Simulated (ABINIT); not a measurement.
ABINIT 10.0.3, DFT, PBE, plane waves, JTH v2.0 PBE PAW: diamond-structure Si, atoms displaced (Si32), 32 atoms. Basis and mesh were picked for this test and aren't claimed converged.

* **cell**: 10.86, 10.86, 5.43 Å; 90, 90, 90°
* **distance to the nearest atom**: 2.25 to 2.37 Å
* **task**: scf
* **ecut**: 15 Ha
* **pawecutdg**: 30 Ha
* **nband**: 80
* **k mesh (ngkpt)**: 1×1×1
* **shiftk**: 0×0×0
* **nstep**: 100
* **tolvrs**: 1e-09
* **occopt**: 1
* **diemac**: 12
* **prtwf**: 0
* **prtden**: 0
* **paral_kgb**: 1
* **ranks over k-points and spins (np_spkpt)**: 1
* **nline**: 4 (default)
* **iscf**: 17 (default)
* **npulayit**: 7 (default)
* **diemix**: 0.7 (default)
* **dielng**: 1.07748 (default)
* **kptopt**: 1 (default)
* **k-points after symmetry**: 1
* **bands**: 80
* **symmetry operations**: 1

Machine: one whole node, AMD EPYC (Zen 5), 96 cores on 1 socket, no SMT, 12 L3 cache groups.

Times are wall-clock medians of two to five runs, from launch to exit, with nothing else on the machine. Unless noted, each process is bound to its own block of adjacent cores. Build: conda-forge: MPICH, OpenBLAS, FFTW3, no OpenMP, no ScaLAPACK. Other compilers and libraries give other times. Scratch files lie in a memory file system.

Base settings, kept where nothing else is said: npband = 4, npfft = 3, bandpp = 1, wfoptalg = 14. Ways to run it:
- 32 ranks, npband = 8, npfft = 4
- 24 ranks, npband = 8
- 96 ranks, npband = 8, npfft = 12
- 4 ranks, npfft = 1, bandpp = 20, wfoptalg = 114
- 2 ranks, npband = 2, npfft = 1, bandpp = 40, wfoptalg = 114
- 12 ranks
- 16 ranks, npband = 8, npfft = 2
- 8 ranks, npband = 8, npfft = 1, bandpp = 10, wfoptalg = 114

Q: How does the memory of the whole job compare between these ways of running it?

A: Most: 96 ranks, npband = 8, npfft = 12, 6.3 GiB; least: 2 ranks, npband = 2, npfft = 1, bandpp = 40, wfoptalg = 114, 0.46 GiB (peak over all processes, with shared segments and scratch files, sampled up to once a second).

```tsv
way	memory in all	wall time
2 ranks, npband = 2, npfft = 1, bandpp = 40, wfoptalg = 114	0.46 GiB	15 s
4 ranks, npfft = 1, bandpp = 20, wfoptalg = 114	0.92 GiB	10 s
12 ranks	1.4 GiB	7.3 s
8 ranks, npband = 8, npfft = 1, bandpp = 10, wfoptalg = 114	1.8 GiB	9.3 s
16 ranks, npband = 8, npfft = 2	2.6 GiB	7.6 s
24 ranks, npband = 8	2.8 GiB	5.7 s
32 ranks, npband = 8, npfft = 4	3.3 GiB	5.1 s
96 ranks, npband = 8, npfft = 12	6.3 GiB	5.2 s
```
